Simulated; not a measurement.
# LiSnBr3 (model cell, started as cubic perovskite with Sn in the octahedra): following an unstable mode, part 3 of 3

Which phase does LiSnBr3 (model cell, started as cubic perovskite with Sn in the octahedra) fall into along its unstable mode, and how much energy does it gain?

DFT PBEsol, scalar-relativistic, plane waves, PAW; PAW set soft_1.

So far. Step 4 (The mode frozen in, largest atomic shift 0.6 Å): The run ends at a pressure of -0.06 GPa, with forces up to 0.37 eV/Å. Step 5 (Energy along the mode, all amplitudes (two of the runs …): The lowest of the steps tried is the last one, at 0.6 Å, 24.9 meV/atom below the parent; the bottom of the well need not coincide with a step.

The structure was built from a prototype and need not be the compound's stable phase.

In doubt: the program warns that the response may not be converged on this k-mesh (step 8), which bears on the force constants and all frequencies.

### Step 7. The new phase in its own primitive cell

The relaxed structure is symmetrised, reduced to its primitive cell and relaxed tightly, as its phonons need.

Contents of input.yaml:

```yaml
crystal:
  lattice:
    - [-3.7628302689, 5.6494934312, 4.2080530752]
    - [3.7628302689, -5.6494934312, 4.2080530752]
    - [3.7628302689, 5.6494934312, -4.2080530752]
  atoms:
    - { symbol: Li, position: [0.4891941563, 0.7391941563, 0.75] }
    - { symbol: Li, position: [0.5108058437, 0.2608058437, 0.25] }
    - { symbol: Sn, position: [0.0, 0.5, 0.5] }
    - { symbol: Sn, position: [0.5, 0.5, 0.0] }
    - { symbol: Br, position: [0.6705946915, 0.5, 0.6705946915] }
    - { symbol: Br, position: [0.3294053085, 0.5, 0.3294053085] }
    - { symbol: Br, position: [0.3294053085, 0.0, 0.8294053085] }
    - { symbol: Br, position: [0.6705946915, 0.0, 0.1705946915] }
    - { symbol: Br, position: [0.827027123, 0.577027123, 0.25] }
    - { symbol: Br, position: [0.172972877, 0.422972877, 0.75] }
kpoints:
  mp_grid: { grid: [4, 4, 4] }
hamiltonian:
  xc: pbesol
  pseudopotentials: { kind: paw, paw: { folder: soft_1 }, xc_functional: pbe }
scf:
  occupations: { method: fixed }
output:
  forces: true
  stress: true
  eigenvalues: true
relax:
  adjacent_minimum: "off"
  f_tol: 0.001
  max_steps: 60
  cell: { stress_tol: 0.01 }
```

Command:

```console
dft run input.yaml --threads 4 --pin off --max-ram 16384MiB --backend cpu --events-out ev --progress --plain --runs-dir out
```

Numbers of over 12 decimals in the logs are rounded to 6 here.

The log of the run:

```text
[...]
Crystal: 10 atoms, lattice volume = 357.821 Å³
Basis set: ecut = 420 eV, 6973 PW (Γ), exchange–correlation on 108×108×108 points (8 copies of the dense FFT grid, shifted against one another)
Bands: 48, of which v1, the nominal top of the filled ones, is band 38 counted from 1 (37 counted from 0)
Symmetry: 8 space group operations
[...]
k-points: 18 of 64
[...]
- { symbol: Sn, position: [0, 0.500000, 0.500000] }
    - { symbol: Sn, position: [0.5, 0.5, 0] }
    - { symbol: Br, position: [0.670496, 0.5, 0.670496] }
    - { symbol: Br, position: [0.329504, 0.5, 0.329504] }
    - { symbol: Br, position: [0.329504, -5.551115123125783e-17, 0.829504] }
    - { symbol: Br, position: [0.670496, 0.0, 0.170496] }
    - { symbol: Br, position: [0.827125, 0.577125, 0.25] }
    - { symbol: Br, position: [0.172875, 0.422875, 0.750000] }
[key lines of the parts left out:]
SCF converged after 5 iterations
Free energy (F): -28734.590189 eV
Fermi energy:    2.241830 eV
P = ⅓ Tr σ = -0.0042 GPa (-0.042 kbar)
```

It took 14 s on 4 threads of Arm Neoverse V2, shared host; peak memory 0.9 GiB; 55 s of CPU time.

Little changed from the start: no atom moved by 0.005 Å and no cell edge by 0.1 %.

This step gave:

* pressure: -0.004194 GPa
* gap on the k-mesh: 1.224 eV
* volume per atom: 35.79 Å³
* direct gap on mesh: 1.224 eV

The largest force component left is 0.73 meV/Å and the pressure is -0.004 GPa, within the tolerances set. The cell now holds 35.79 Å³/atom.

### Step 8. Modes of the new phase, k-mesh 4×4×4, occupations fixed

A relaxed structure may still be a saddle point, so its zone-centre modes are computed. The response to a homogeneous field gives the Born charges and the dielectric tensor.

Contents of input.yaml:

```yaml
crystal:
  lattice:
    - [-3.7628911195, 5.6507495882, 4.2082358294]
    - [3.7628911195, -5.6507495882, 4.2082358294]
    - [3.7628911195, 5.6507495882, -4.2082358294]
  atoms:
    - { symbol: Li, position: [0.4890574994, 0.7390574994, 0.75] }
    - { symbol: Li, position: [0.5109425006, 0.2609425006, 0.25] }
    - { symbol: Sn, position: [0.0, 0.5, 0.5] }
    - { symbol: Sn, position: [0.5, 0.5, 0.0] }
    - { symbol: Br, position: [0.6704959575, 0.5, 0.6704959575] }
    - { symbol: Br, position: [0.3295040425, 0.5, 0.3295040425] }
    - { symbol: Br, position: [0.3295040425, 0.0, 0.8295040425] }
    - { symbol: Br, position: [0.6704959575, 0.0, 0.1704959575] }
    - { symbol: Br, position: [0.8271248788, 0.5771248788, 0.25] }
    - { symbol: Br, position: [0.1728751212, 0.4228751212, 0.75] }
kpoints:
  mp_grid: { grid: [4, 4, 4] }
hamiltonian:
  xc: pbesol
  pseudopotentials: { kind: paw, paw: { folder: soft_1 }, xc_functional: pbe }
scf:
  occupations: { method: fixed }
output:
  eigenvalues: true
phonons:
  method: dfpt
  dielectric: true
  rigid_motions: translations
```

The log of the run:

```text
[...]
Crystal: 10 atoms, lattice volume = 357.921 Å³
Basis set: ecut = 420 eV, 6973 PW (Γ), exchange–correlation on 108×108×108 points (8 copies of the dense FFT grid, shifted against one another)
Bands: 48, of which v1, the nominal top of the filled ones, is band 38 counted from 1 (37 counted from 0)
Symmetry: 8 space group operations
k-points: 36 of 64 (irreducible under 1 space group operation, time reversal used)
[...]
SCF iter   1: F=—  HF=-28735.861840 eV  |F-HF|=—  |Δ(HF+E_count)|=         —  Δρ=2.39e-2  dr2=3.48e0  ethr=3.10e-3  ⟨swp⟩=5.0  Hψ=6506  notcnv=0  defer=248
[...]
SCF iter  12: F=-28734.590189 eV  HF=-28734.590189 eV  |F-HF|=4.73e-11  |Δ(HF+E_count)|=  1.06e-10  Δρ=4.49e-8  dr2=1.24e-11  ethr=1.00e-12  ⟨swp⟩=20.2  Hψ=12250  notcnv=0
SCF 1 converged in 12 iterations: F = -28734.590189 eV  dr2 = 1.24e-11
[...]
NSCF: frozen V_eff on 4 k-points
[...]
── the response to a field inside a basis, on 8×10×8 k-points: an SCF that follows is theirs, and a resumed run solves both again ──
Bands: 39, of which v1, the nominal top of the filled ones, is band 38 counted from 1 (37 counted from 0)
k-points: 320 of 640 (irreducible under 2 space group operations)
[...]
Eigensolver: Dense (320 Hₖ)
SCF iter   1: F=—  HF=-28734.454991 eV  |F-HF|=—  |Δ(HF+E_count)|=         —  Δρ=1.91e-4  dr2=7.18e-5  ethr=1.00e-1
[...]
SCF iter   5: F=-28734.455051 eV  HF=-28734.455051 eV  |F-HF|=2.73e-8  |Δ(HF+E_count)|=   2.28e-7  Δρ=1.05e-6  dr2=1.45e-8  ethr=2.42e-10
SCF 1 converged in 5 iterations: F = -28734.455051 eV  dr2 = 1.45e-8
[...]
WARN: field response: ε∞ stands inside a basis, on 8×10×8 points; the force constants stand on the 4×4×4 k-mesh, whose period is 10.65 times the interband length at k = (0.0000, 0.0000, 0.0000), direct gap 1.224 eV, under 14: take them and everything formed from them as unconverged, and compare with a denser kpoints.mp_grid
SCF converged after 12 iterations
Free energy (F): -28734.590189 eV
[...]
Internal energy: -28734.590189 eV  (E = F + TS)
E sigma→0 (E₀):  -28734.590189 eV
Fermi energy:    2.241830 eV
[...]
--- Band table (eV; the first three rows and the last of 36) ---
  k-point 0: bands = [... 34 lower, 0.3094, 0.4174, 0.5177, 2.2418, 3.4663, 3.6795, 3.8388, 5.8770, ... 6 higher]
  k-point 1: bands = [... 34 lower, 0.2158, 0.2488, 0.5825, 1.6680, 4.1398, 4.1661, 4.3875, 5.6082, ... 6 higher]
  k-point 2: bands = [... 34 lower, 0.2201, 0.2201, 0.9317, 0.9317, 4.9225, 4.9225, 5.2834, 5.2834, ... 6 higher]
  k-point 35: bands = [... 34 lower, 0.3872, 0.4323, 1.1964, 1.2350, 3.8789, 4.0865, 4.2745, 5.9713, ... 6 higher]
--- Phonons (Γ-DFPT): 12 representative perturbations + reference, on 36 of 64 k-points (Σ response iterations 45) ---
  k mesh reduced under 1 symmetry operation, with k and −k counted as one. Each operation leaves every solved perturbation unchanged. A smaller set is not considered because the run solves the response to a homogeneous field
  ASR residual: 4.987e-5 → 0.000e0 eV/Å²; symmetrization residual: 1.915e-6 eV/Å²
  ASR residual per site (eV/Å²): 1.16e-5 1.16e-5 4.99e-5 4.99e-5 3.36e-5 3.36e-5 3.36e-5 3.36e-5 3.13e-5 3.13e-5
  Γ frequencies (cm⁻¹): -39.31 0.00 0.00 0.00 12.55 23.46 35.51 43.90 46.66 49.22 52.85 61.67 66.62 68.71 73.37 81.74 92.70 96.25 96.54 96.59 109.51 119.26 123.67 152.76 176.85 211.37 223.15 236.28 242.72 281.62
  ε∞ (high-frequency dielectric tensor):
        4.465135     0.000000     0.000000
        0.000000     6.444491     0.000000
        0.000000     0.000000     4.714474
  softest optical mode at Γ: -39.31 cm⁻¹; the repairs (sum rule, projections) moved no ω² at Γ by more than (1.65 cm⁻¹)²
  Born effective charges Z* (e; rows j = field, columns β = displacement):
    site 0:
         1.36453   -0.00000   -0.00000
        -0.00000    1.41141   -0.00000
         0.00000    0.00000    0.62018
    site 1:
         1.36453   -0.00000   -0.00000
        -0.00000    1.41141   -0.00000
         0.00000    0.00000    0.62018
    site 2:
         3.55175   -0.00000   -0.00000
        -0.00000    5.37522    0.03920
         0.00000    2.01878    4.21008
    site 3:
         3.55175   -0.00000   -0.00000
        -0.00000    5.37522   -0.03920
         0.00000   -2.01878    4.21008
    site 4:
        -2.23016    0.00000    1.67592
        -0.00000   -0.77393    0.00000
         1.65980    0.00000   -2.03398
    site 5:
        -2.23016   -0.00000    1.67592
         0.00000   -0.77393    0.00000
         1.65980    0.00000   -2.03398
    site 6:
        -2.23016    0.00000   -1.67592
        -0.00000   -0.77393    0.00000
        -1.65980    0.00000   -2.03398
    site 7:
        -2.23016   -0.00000   -1.67592
         0.00000   -0.77393   -0.00000
        -1.65980   -0.00000   -2.03398
    site 8:
        -0.45597   -0.00000   -0.00000
        -0.00000   -5.23876   -0.00000
         0.00000    0.00000   -0.76230
    site 9:
        -0.45597   -0.00000   -0.00000
        -0.00000   -5.23876   -0.00000
         0.00000    0.00000   -0.76230
  Z* charge neutrality: 9.626e-2 e pre-enforcement
  solved inside a basis spanned on kpoints, on 8×10×8 k-points: ε∞ is read to err by 4.1e-2, Z* by 4.6e-2 e (field_mesh: kpoints solves on kpoints); Z* is corrected for what the basis lacks
  optical modes at Γ without the LO–TO term, one row a degenerate level:
      ω (cm⁻¹)  modes    IR ((D/Å)²/amu)
        -39.31      1            22.2683
         12.55      1             0.3889
         23.46      1             0.0000
         35.51      1             0.0000
         43.90      1             1.3946
         46.66      1             0.0000
         49.22      1            12.3860
[...]
optical modes at Γ + LO–TO along q̂ = [1.0000, 0.0000, 0.0000]:
      ω (cm⁻¹)  modes    IR ((D/Å)²/amu)
[...]
optical modes at Γ + LO–TO along q̂ = [0.0000, 1.0000, 0.0000]:
      ω (cm⁻¹)  modes    IR ((D/Å)²/amu)
[...]
optical modes at Γ + LO–TO along q̂ = [0.0000, 0.0000, 1.0000]:
      ω (cm⁻¹)  modes    IR ((D/Å)²/amu)
[...]
96.54      1             4.5173
        107.78      1             0.1072
        119.26      1             0.0000
        123.67      1             0.0000
        152.76      1             0.0000
        152.89      1            11.4650
        176.85      1            14.3937
        211.37      1             0.0000
        235.99      1             7.2968
        236.28      1             0.0000
        242.72      1             0.0000
        281.62      1            10.2964
```

Elapsed: 8.9 min, on 4 threads; peak memory 5.4 GiB.

This step gave:

```yaml
sum_rule_residual_before_enforcement: 4.99e-5 eV/Å²
miss_of_the_charge_sum_rule: 0.09626 e
estimated_error_of_the_dielectric_tensor: 0.04118
estimated_error_of_the_born_charges: 0.04614 e
point_group: mmm
highest_optical_mode_at_the_zone_centre_no_lo_to_term: 281.6 cm⁻¹
lowest_optical_zone_centre_mode: -39.31 cm⁻¹
mean_high_frequency_dielectric_constant: 5.208
largest_born_charge_third_of_the_trace: 4.379 e
top_of_the_zone_centre_spectrum_with_the_field: 305.1 cm⁻¹
```

Without the LO-TO term. Patterns of degenerate modes are one choice out of their space. Modes at Γ, with each element's share of the kinetic energy (negative means imaginary):

| mode | frequency (cm⁻¹) | symmetry | Li % | Sn % | Br % |
| --- | --- | --- | --- | --- | --- |
| 1 | -39.3 | B2u | 0 | 14 | 86 |
| 2 | 0.0 | acoustic | 2 | 32 | 66 |
| 3 | 0.0 | acoustic | 2 | 32 | 66 |
| 4 | 0.0 | acoustic | 2 | 32 | 66 |
| 5 | 12.6 | B3u | 1 | 2 | 97 |
| 6 | 23.5 | B1g | 0 | 0 | 100 |
| 7 | 35.5 | B2g | 0 | 0 | 100 |
| 8 | 43.9 | B3u | 0 | 43 | 57 |
| 9 | 46.7 | Au | 0 | 1 | 99 |
| 10 | 49.2 | B1u | 0 | 72 | 28 |
| 11 | 52.9 | B2u | 1 | 68 | 31 |
| 12 | 61.7 | B3g | 1 | 0 | 99 |
| 13 | 66.6 | Ag | 2 | 0 | 98 |
| 14 | 68.7 | B1u | 0 | 8 | 92 |
| 15 | 73.4 | B3u | 0 | 23 | 76 |
| 16 | 81.7 | B2g | 1 | 0 | 99 |
| 17 | 92.7 | Ag | 2 | 0 | 98 |
| 18 | 96.2 | Au | 0 | 99 | 1 |
| 19 | 96.5 | B2u | 5 | 78 | 17 |
| 20 | 96.6 | B1u | 3 | 21 | 76 |
| 21 | 109.5 | B1u | 7 | 59 | 33 |
| 22 | 119.3 | B1g | 0 | 0 | 100 |
| 23 | 123.7 | B3g | 1 | 0 | 99 |
| 24 | 152.8 | B3g | 1 | 0 | 99 |
| 25 | 176.8 | B3u | 96 | 0 | 4 |
| 26 | 211.4 | Ag | 96 | 0 | 4 |
| 27 | 223.2 | B1u | 88 | 8 | 4 |
| 28 | 236.3 | B3g | 98 | 0 | 2 |
| 29 | 242.7 | B2g | 99 | 0 | 1 |
| 30 | 281.6 | B2u | 91 | 8 | 1 |

Displacements in mode 1 (-39.3 cm⁻¹), the largest set to 1:
```
Li1  0.00 -0.23  0.00
Li2  0.00 -0.23  0.00
Sn3  0.00 -0.35 -0.04
Sn4  0.00 -0.35  0.04
Br5  0.00 -0.23  0.00
Br6  0.00 -0.23  0.00
Br7  0.00 -0.23  0.00
Br8  0.00 -0.23  0.00
Br9  0.00  1.00  0.00
Br10 0.00  1.00  0.00
```

Displacements in mode 29 (242.7 cm⁻¹), the largest set to 1:
```
Li1  1.00  0.00  0.00
Li2 -1.00  0.00  0.00
Sn3  0.00  0.00  0.00
Sn4  0.00  0.00  0.00
Br5  0.00  0.02  0.00
Br6  0.00 -0.02  0.00
Br7  0.00  0.02  0.00
Br8  0.00 -0.02  0.00
Br9  0.01  0.00  0.00
Br10-0.01  0.00  0.00
```

Optical modes at the zone centre, without and with the macroscopic field of the longitudinal modes; each column is sorted by frequency, so a row need not hold one and the same mode. Modes with and without the field, by row:

| rank among optical modes | no field (cm⁻¹) | q along (1, 0, 0) (cm⁻¹) | q along (0, 1, 0) (cm⁻¹) | q along (0, 0, 1) (cm⁻¹) |
| --- | --- | --- | --- | --- |
| 1 | -39.3 | -39.3 | 12.6 | -39.3 |
| 2 | 12.6 | 15.9 | 23.5 | 12.6 |
| 3 | 23.5 | 23.5 | 35.5 | 23.5 |
| 4 | 35.5 | 35.5 | 43.9 | 35.5 |
| 5 | 43.9 | 46.7 | 44 | 43.9 |
| 6 | 46.7 | 47.4 | 46.7 | 46.7 |
| 7 | 49.2 | 49.2 | 49.2 | 52.9 |
| 8 | 52.9 | 52.9 | 61.7 | 61.7 |
| 9 | 61.7 | 61.7 | 66.6 | 66.6 |
| 10 | 66.6 | 66.6 | 68.7 | 68.1 |
| 11 | 68.7 | 68.7 | 73.4 | 73.4 |
| 12 | 73.4 | 81.7 | 81.7 | 81.7 |
| 13 | 81.7 | 92.7 | 85.2 | 85.8 |
| 14 | 92.7 | 96.2 | 92.7 | 92.7 |
| 15 | 96.2 | 96.5 | 96.2 | 96.2 |
| 16 | 96.5 | 96.6 | 96.6 | 96.5 |
| 17 | 96.6 | 109.5 | 109.5 | 107.8 |
| 18 | 109.5 | 113.3 | 119.3 | 119.3 |
| 19 | 119.3 | 119.3 | 123.7 | 123.7 |
| 20 | 123.7 | 123.7 | 152.8 | 152.8 |
| 21 | 152.8 | 152.8 | 159.8 | 152.9 |
| 22 | 176.8 | 211.4 | 176.8 | 176.8 |
| 23 | 211.4 | 223.2 | 211.4 | 211.4 |
| 24 | 223.2 | 236.3 | 223.2 | 236 |
| 25 | 236.3 | 242.1 | 236.3 | 236.3 |
| 26 | 242.7 | 242.7 | 242.7 | 242.7 |
| 27 | 281.6 | 281.6 | 305.1 | 281.6 |

Born charge (rows field, columns displacement) (e), principal values of the symmetric part by kind of site:

| atom | atoms with these values | low | middle | high | mean |
| --- | --- | --- | --- | --- | --- |
| Li1 | 2 | 0.62 | 1.36 | 1.41 | 1.13 |
| Sn3 | 2 | 3.55 | 3.61 | 5.98 | 4.38 |
| Br5 | 4 | -3.80 | -0.77 | -0.46 | -1.68 |
| Br9 | 2 | -5.24 | -0.76 | -0.46 | -2.15 |

In full for Li1:

```
1.36 0.00 0.00
0.00 1.41 0.00
0.00 0.00 0.62
```

High-frequency dielectric tensor:

```
4.47 0.00 0.00
0.00 6.44 0.00
0.00 0.00 4.71
```

Transverse modes; imaginary modes are left out. Lines of the infrared spectrum (strongest = 100):

| position (cm⁻¹) | lines merged | relative intensity |
| --- | --- | --- |
| 12 | 1 | 2.7 |
| 24 | 1 | 0.0 |
| 36 | 1 | 0.0 |
| 44 | 1 | 10 |
| 47 | 1 | 0.0 |
| 49 | 1 | 86 |
| 53 | 1 | 27 |
| 62 | 1 | 0.0 |
| 67 | 1 | 0.0 |
| 69 | 1 | 2.1 |
| 73 | 1 | 71 |
| 82 | 1 | 0.0 |
| 93 | 1 | 0.0 |
| 96 | 2 | 31 |
| 97 | 1 | 22 |
| 110 | 1 | 5.0 |
| 119 | 1 | 0.0 |
| 124 | 1 | 0.0 |
| 153 | 1 | 0.0 |
| 177 | 1 | 100 |
| 211 | 1 | 0.0 |
| 223 | 1 | 19 |
| 236 | 1 | 0.0 |
| 243 | 1 | 0.0 |
| 282 | 1 | 72 |

Before it was imposed, the acoustic sum rule was missed by 5.0e-5 eV/Å² and the charge sum rule by 0.096 e. The charge miss is large and points to the mesh or the basis. The lowest optical mode is imaginary, 39.3i cm⁻¹, so the energy falls along it.

The log warns of the k mesh: “the force constants stand on the 4×4×4 k-mesh, whose period is 10.65 times the interband length at k = (0.0000, 0.0000, 0.0000), direct gap 1.224 eV, under 14: take them and everything formed from them as unconverged”.

### Step 9. The phases reached

The phases reached along the modes that were followed are set side by side.

Energies are those of the first relaxation, on the mesh of the frozen mode; space group, volume and gap are those of the last relaxation. Phases, by row:

| mode frozen in | space group | energy from parent (meV/atom) | volume (Å³/atom) | gap on mesh (eV) | lowest zone-centre optical mode (cm⁻¹) | largest shift (Å) |
| --- | --- | --- | --- | --- | --- | --- |
| parent | Pm-3m | 0 | 37.27 | 0.105 | – | – |
| q = (0, 0, 0), 163i cm⁻¹ | P4mm | -157.7 | 38.58 | 0.454 | -99.4 | 2.133 |
| q = (0, 0, 0), 163i cm⁻¹ | R3m | -200.7 | 40.18 | 0.956 | -2.8 | 2.027 |
| q = (0, 0, 0), 163i cm⁻¹ | Amm2 | -139.8 | 39.23 | 1.033 | -187.7 | 1.638 |
| q = (-0.5, -0.5, -0.5), 160i cm⁻¹ | I4/mmm | -143.3 | 38.9 | 1.078 | -54.6 | 1.568 |
| q = (-0.5, -0.5, -0.5), 160i cm⁻¹ | R-3m | -190.4 | 39.41 | 0.762 | -24.2 | 2.215 |
| q = (-0.5, -0.5, -0.5), 160i cm⁻¹ | Imma | -239 | 35.79 | 1.224 | -39.3 | 2.195 |

### Step 10. Outcome

```json
{"unstable mode of the parent": "q = (-0.5, -0.5, -0.5), 160i cm⁻¹", "depth at the lowest point sampled": "24.9 meV/atom", "largest atomic shift at that point": "0.6 Å", "space group reached (within 0.01 Å)": "Imma", "energy gained over the parent (first relaxation, on the mesh of the frozen mode)": "239 meV/atom", "volume per atom, phase reached": "35.8 Å³", "gap on the k-mesh, phase reached": "1.22 eV", "lowest optical zone-centre mode, phase reached": "-39.3 cm⁻¹", "highest optical mode at the zone centre (no LO-TO term), phase reached": "282 cm⁻¹"}
```

**Reading.** Along this mode the structure falls into Imma, 239 meV/atom below the parent. At the parent's cell the well is 24.87 meV/atom deep on the steps tried, with its lowest point at a shift of 0.6 Å. That is the last step tried, so the steps alone don't bracket the bottom of the well. Relaxing atoms and cell changes the gain by +214.16 meV/atom against the lowest step (energies at zero smearing). Most of the total comes from this relaxation. The new phase still has an imaginary mode at the zone centre of its cell, so it is a saddle point on the way to a lower structure. Of the 6 patterns followed to their end from this parent, this one reaches the lowest energy. Each path keeps the symmetry of its pattern, so a lower phase may lie along a pattern not tried. With the field response the log warns that the k mesh is coarse for the force constants too, so the frequencies may not be converged. In at least one run the field response is not settled by the k meshes in reach, so its dielectric tensor, Born charges and longitudinal modes are rough. Spin-orbit coupling is left out, which can matter for the heavy elements here. The PAW files were made for PBE and serve the other functionals too. The starting cell was built on a prototype and not taken from a measurement, so the phase need not exist.

[Logs are printed without paths, hosts, clocks, repeated set-up lines and the standing remarks that a program may print on its own settings, such as how far it seeks lower states.]

[Hosts, paths, dates, database ids (printed as entryN), source tags and the programs' standing remarks are cut or masked in the printed files.]
